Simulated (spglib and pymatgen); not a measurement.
## La2Ni4Ge3P in P4mm

```cif
data_Ge3La2Ni4P
_chemical_formula_sum 'La2 Ni4 Ge3 P1'
_space_group_name_H-M_alt 'P4mm'
_space_group_IT_number 99
_space_group_name_Hall 'P 4 -2'
_cell_length_a 4.15983
_cell_length_b 4.15983
_cell_length_c 9.81709
_cell_angle_alpha 90.000
_cell_angle_beta 90.000
_cell_angle_gamma 90.000
loop_
_atom_site_label
_atom_site_type_symbol
_atom_site_symmetry_multiplicity
_atom_site_Wyckoff_symbol
_atom_site_fract_x
_atom_site_fract_y
_atom_site_fract_z
_atom_site_occupancy
La1 La 1 a 0.00000 0.00000 0.00555 1
La2 La 1 b 0.50000 0.50000 0.49740 1
Ni1 Ni 2 c 0.00000 0.50000 0.24187 1
Ni2 Ni 2 c 0.00000 0.50000 0.75240 1
Ge1 Ge 1 a 0.00000 0.00000 0.63312 1
Ge2 Ge 1 a 0.00000 0.00000 0.36747 1
Ge3 Ge 1 b 0.50000 0.50000 0.86814 1
P1 P 1 b 0.50000 0.50000 0.13979 1
```

**Question.** Decompose the zone-centre vibrations into irreducible representations and say which are IR or Raman active.

**Answer.** Point group 4mm, 10 atoms in the primitive cell, 30 modes. Γ = 8A1 + 2B1 + 10E. Acoustic: A1 + E. IR active: 7A1 + 9E. Raman active: 7A1 + 2B1 + 9E. Silent: none. (Labels as in phonopy's character tables, standard setting.)

Structure: Materials Project mp-1223467, relaxed with DFT. Analysis: spglib and pymatgen, 0.01 Å.
